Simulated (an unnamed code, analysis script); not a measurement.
```
EuMn2As2: which texture of moments is lowest
1.0
     4.28700    0.00000    0.00000
    -2.14350    3.71265    0.00000
     0.00000    0.00000    7.22500
Eu Mn As
1 2 2
Direct
  0.00000 0.00000 0.00000
  0.33333 0.66667 0.62000
  0.66667 0.33333 0.38000
  0.33333 0.66667 0.26000
  0.66667 0.33333 0.74000
# method: PBEsol with U = 6 eV on Eu f (ortho-atomic projectors), PAW set soft_1 (files made for PBE); spinors, patterns of moment directions started one by one (and 2 further levels or steps)
# program: the unnamed code and analysis script 1
# settings of one run: cutoff 420 eV, 10×10×6 k-mesh, Fermi-Dirac occupations, smearing width 0.05 eV, patterns started 6
# notes: In doubt: warnings of the run leave room for a lower electronic state (unnamed code), so energies may not be the lowest and differences between runs may mislead. The program’s warnings: filled band counts differ across k points. Without spin–orbit coupling only the angles between moments count. Only the listed patterns were tried.
# lowest state found: ferrimagnetic
# mean cosine between nearest magnetic neighbours there: -1.0
# net moment of the lowest state: 7.01 μB a cell
# mean moment in the lowest state: 4.84 μB
```

Measured cost of this study's runs, whether or not they are used above (unnamed code, EuMn2As2, 5 atoms, cutoff 420 eV), on shared hosts:

| run | level | k-mesh | hardware | runs | wall time |
| --- | --- | --- | --- | --- | --- |
| SCF | PBEsol+U, spin-polarised | 6×6×4 | 2 threads of Arm Neoverse V1 | 1 | 46 s |
| SCF, from a saved state | PBEsol+U, spin-polarised | 10×10×6 | 4 threads of Arm Neoverse V1 | 1 | 17 s |
| SCF | PBEsol+U, noncollinear | 10×10×6 | 2 threads of Arm Neoverse V1 | 1 | 3.6 min |
| SCF | PBEsol+U, noncollinear | 10×10×6 | 4 threads of Arm Neoverse V1 | 5 | 2.1 to 24 min each |

Each time is that of one step. Some steps read the files of earlier runs, which need not all be listed here.

[Logs and program files are shortened in this print: banners, set-up blocks, solver, clock and traceback lines can be left out without a mark of their own.]

[Logs are printed without paths, hosts, clocks, repeated set-up lines and the standing remarks that a program may print on its own settings, such as how far it seeks lower states.]

[Hosts, paths, dates, database ids (printed as entryN), source tags and the programs' standing remarks are cut or masked in the printed files.]
